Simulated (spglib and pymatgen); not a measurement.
Space group P6₃/mmc (No. 194); a = 2.9100 Å, b = 2.9100 Å, c = 12.7809 Å, α = 90.00°, β = 90.00°, γ = 120.00°

| atom | site | symmetry | x | y | z |
|---|---|---|---|---|---|
| B | 2d | -6m2 | 0.6667 | 0.3333 | 0.2500 |
| B | 4f | 3m. | 0.6667 | 0.3333 | 0.0306 |
| Ru | 4f | 3m. | 0.3333 | 0.6667 | 0.1399 |

Question: List all atoms of the conventional cell.

Answer: 10 atoms, in fractional coordinates:

```tsv
atom	x	y	z
B	0.3333	0.6667	0.7500
B	0.6667	0.3333	0.2500
B	0.3333	0.6667	0.5306
B	0.3333	0.6667	0.9694
B	0.6667	0.3333	0.0306
B	0.6667	0.3333	0.4694
Ru	0.3333	0.6667	0.1399
Ru	0.3333	0.6667	0.3601
Ru	0.6667	0.3333	0.6399
Ru	0.6667	0.3333	0.8601
```

Structure: Materials Project mp-13854, relaxed with DFT. (spglib and pymatgen; tolerance 0.01 Å.)
